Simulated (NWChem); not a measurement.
Molecule: CH$_{3}$ClO$_{3}$Si; SMILES O[Si]1(Cl)OCO1

```xyz
9

O      1.8833    -0.4248     0.0000
Si     0.3016    -0.0346     0.0000
Cl    -0.6795    -1.8093     0.0000
O     -0.2486     1.1065    -1.1006
C     -0.6886     1.8931     0.0000
O     -0.2486     1.1065     1.1006
H      2.5132     0.3036     0.0000
H     -0.2048     2.8859     0.0000
H     -1.7873     2.0017     0.0000
```
Atoms are numbered in this order, from 1.

Computed with NWChem. Pople sets run with spherical d functions. Geometry: optimised at PBE0/def2-SVP. Vzz is the largest principal value of the second derivative of the potential at the nucleus (NWChem prints the opposite sign); η is the asymmetry. Non-relativistic.

For level Hartree-Fock/def2-TZVP:

```
Property        Value
--------------  -----
Vzz Cl3 (a.u.)  2.169
Vzz O6 (a.u.)   1.563
```

What are these values for level Hartree-Fock/6-31G*?

The vzz Cl3 (a.u.) is 2.096 and the vzz O6 (a.u.) is 1.496.
